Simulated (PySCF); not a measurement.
Al(AsH2)(Me)(OH) (CH₆AlAsO), SMILES [CH3][Al]([OH])[AsH2]. Atoms are numbered in the order given.

```xyz
10

Al     0.8297     0.5975    -0.0521
As    -1.1329    -0.8171     0.1457
H     -0.2588    -2.0662     0.1100
H     -1.3225    -0.8122    -1.3697
C      0.9614     2.0993    -1.2951
H      1.1848     1.7325    -2.3119
H      1.7491     2.8199    -1.0228
H      0.0061     2.6457    -1.3609
O      2.0716     0.2018     1.0535
H      2.9009     0.6688     1.1676
```
Charge 0, spin multiplicity 1.

Geometry: PBE0-D3(BJ)/def2-SVP. The structure was generated by enumeration; whether it is a known compound was not checked. The values are those of a single conformer.

Level of theory: CAM-B3LYP/def2-TZVP run with PySCF.

ESP charges are fitted to the potential on shells at 1.4 to 2.0 van der Waals radii. Atomic charges (e):

```
atom  meta-Löwdin  ESP fit
----  -----------  -------
Al1          0.91     0.92
As2         -0.20    -0.26
H3           0.01     0.04
H4           0.00     0.01
C5          -0.66    -0.87
H6           0.13     0.18
H7           0.12     0.19
H8           0.13     0.20
O9          -0.78    -0.82
H10          0.34     0.42
```
